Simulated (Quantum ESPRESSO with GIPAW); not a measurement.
# From a shielding tensor to span, skew and asymmetry: 1H in MgH12Cl2O6 (Bischofite)

A GIPAW calculation (PBEsol, plane-wave PAW, Quantum ESPRESSO with GIPAW in a patched development version; no macroscopic shape term) gives this shielding tensor, in ppm and Cartesian axes, for one H site of MgH12Cl2O6 (Bischofite) (atom 14; bound to O, H bond to Cl at 2.16 Å; site symmetry 1):

```
     20.608      -12.729        4.358
    -13.596       18.481       -7.047
      5.793       -8.051        9.623
```

The cell is the C2/m form of a database entry, atoms relaxed, static and at 0 K.

Reference lines, from the same functional and files: 1H: δ = (29.71 − σ) / 1.204, zero at TMS, fitted to 11 measured values, from Ca(BH4)2, Ca(OH)2, CsH2PO4, LiBH4, LiH, MgH2, NaH, NaOH and NH4H2PO4, with a scatter of 0.61 ppm r.m.s., with σ taken with the shape term of a sphere (8.1 ppm here). Kinds of site that fitted badly were split off after the misses were seen, so the scatter is that of the points kept.

**Task.** Find the isotropic shielding, the principal values, span and skew, and the reduced anisotropy and asymmetry, and turn them into shifts.

1. The isotropic value is a third of the trace: (20.608 + 18.481 + 9.623) / 3 = 16.24 ppm.

2. Line positions depend to first order on the symmetric part alone, (σ + σᵀ)/2. The antisymmetric part, at most 0.72 ppm here, drops out. Less the isotropic value, the symmetric part is

```
      4.371      -13.162        5.076
    -13.162        2.244       -7.549
      5.076       -7.549       -6.614
```

3. For this traceless matrix D, let p = tr(D²)/6 = 96.65 and q = det(D)/2 = 891.4. With φ = arccos(q / p^(3/2)) / 3 = 6.75°, the eigenvalues are 2√p cos(φ + 120°·m): 19.53, -7.76 and -11.76. So σ11 = 4.47, σ22 = 8.48 and σ33 = 35.76 ppm.

4. Span Ω = σ33 − σ11 = 31.29 ppm. Skew κ = 3(σ_iso − σ22)/Ω = 0.74.

5. In the Haeberlen order, zz is the value farthest from σ_iso (35.76), yy the nearest (8.48). The reduced anisotropy is σ_zz − σ_iso = 19.53 ppm and η = (σ_yy − σ_xx)/(σ_zz − σ_iso) = 0.20.

6. On the shift scale δ = (29.71 − σ − 8.14) / 1.204: δ_iso = 4.43 ppm, δ11 = 14.20, δ22 = 10.88, δ33 = -11.79 ppm. From the shielding alone, a static powder pattern of a rigid site has its edges at δ11 and δ33 and its peak at δ22; dipolar couplings among these abundant spins would blur it. The line's scatter, 0.61 ppm, is the least error to expect on δ_iso. The slope was fitted to isotropic values, so its use on principal values is an assumption. The sphere's term is a rough estimate taken as isotropic; its anisotropy can move the principal values by a few ppm, most in hexagonal and trigonal cells, where this build's susceptibility is unreliable.

Wall times in the study that this comes from, which may hold more runs than are used here (MgH12Cl2O6, 21 atoms, k-mesh 3×3×3), all on 4 MPI ranks of Arm Neoverse V1, shared host:

| program | run | level | cutoff | runs | wall time |
| --- | --- | --- | --- | --- | --- |
| Quantum ESPRESSO's pw.x | SCF | PBEsol | 65 Ry | 2 | 1.8 to 2 min each |
| Quantum ESPRESSO's pw.x | relaxation of atoms | PBEsol | 55 Ry | 1 | 9.2 min |
| Quantum ESPRESSO's gipaw.x | NMR shieldings | PBEsol | 65 Ry | 1 | 17 min |
| Quantum ESPRESSO's pw.x | SCF | LDA | 65 Ry | 1 | 84 s |
| Quantum ESPRESSO's gipaw.x | NMR shieldings | LDA | 65 Ry | 1 | 16 min |

Each time is that of one step. Some steps read the files of earlier runs, which need not all be listed here.

[Banner, clock, file and message-heading lines were taken out of the pw.x and gipaw.x logs.]

[Logs are printed without paths, hosts, clocks, repeated set-up lines and the standing remarks that a program may print on its own settings, such as how far it seeks lower states.]

[Hosts, paths, dates, database ids (printed as entryN), source tags and the programs' standing remarks are cut or masked in the printed files.]

[This study's Quantum ESPRESSO runs used a patched development version (8.0dev).]
